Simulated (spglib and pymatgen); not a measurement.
Space group Cmmm (No. 65); a = 3.9943 Å, b = 11.7243 Å, c = 3.9886 Å, α = β = γ = 90.00°

```csv
atom,site,symmetry,x,y,z
Hf,2a,mmm,0.0000,0.0000,0.0000
Pd,4i,m2m,0.0000,0.3366,0.0000
Pd,2c,mmm,0.0000,0.5000,0.5000
Pd,4j,m2m,0.5000,0.3342,0.5000
```

Q: List all atoms of the conventional cell.

A: 12 atoms, in fractional coordinates:

```csv
atom,x,y,z
Hf,0.0000,0.0000,0.0000
Hf,0.5000,0.5000,0.0000
Pd,0.0000,0.3366,0.0000
Pd,0.0000,0.6634,0.0000
Pd,0.5000,0.1634,0.0000
Pd,0.5000,0.8366,0.0000
Pd,0.0000,0.5000,0.5000
Pd,0.5000,0.0000,0.5000
Pd,0.0000,0.1658,0.5000
Pd,0.0000,0.8342,0.5000
Pd,0.5000,0.3342,0.5000
Pd,0.5000,0.6658,0.5000
```

The structure is the DFT-relaxed one (GGA, GGA+U or r2SCAN) of Materials Project entry mp-865166. Worked out with spglib and pymatgen to 0.01 Å.
